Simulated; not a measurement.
CH4B, SMILES `[BH-]C` (singlet; the order of the spin states depends on the level) (charge -1, multiplicity 1). This singlet lies 0.25 eV below the relaxed triplet at the level frozen-core CCSD(T)/aug-cc-pVTZ // B3LYP-D3(BJ)/def2-TZVPD; other levels give the other order.

The numbers are results of an electronic-structure code with r2SCAN/aug-cc-pVTZ // B3LYP-D3(BJ)/def2-TZVPD, not measurements.

Input for the program:
```yaml
crystal:
  periodic: [false, false, false]
  atoms:
    - { symbol: B, position_ang: [1.109523, -0.437792, -0.322133] }
    - { symbol: C, position_ang: [-0.429809, -0.083457, -0.072583] }
    - { symbol: H, position_ang: [1.750932, 0.387555, 0.331181] }
    - { symbol: H, position_ang: [-0.618515, 0.966206, -0.377527] }
    - { symbol: H, position_ang: [-0.642098, -0.122938, 1.015487] }
    - { symbol: H, position_ang: [-1.170035, -0.709574, -0.574425] }
basis:
  gaussian: { orbitals: aug-cc-pVTZ }
hamiltonian:
  xc: r2scan
total_charge: -1
```

Output:

```
Functional definition: r2SCAN
688 factors; their error is unknown
mean field evaluation 1: about -1771.8530 eV, gradient 3.2e1 eV
mean field evaluation 2: about -1754.8022 eV, gradient 6.0e1 eV
mean field evaluation 4: about -1775.0647 eV, gradient 4.2e0 eV
mean field evaluation 8: about -1775.1934 eV, gradient 1.5e-1 eV
mean field evaluation 16: about -1775.1714 eV, gradient 1.3e-3 eV
mean field evaluation 32: about -1772.2031 eV, gradient 8.6e-1 eV
mean field -1775.17136596 eV, -65.2363444446 hartree, gradient 8.6e-5 eV, S^2 0.000000; 4 other end points of the search recorded, 0 dependent functions left out
reference -1775.17138124 eV, -65.2363450062 hartree; 8, 8 occupied and 176, 176 virtual orbitals, 688 factors
Total energy: -1775.17138124 eV, -65.2363450062 hartree
```
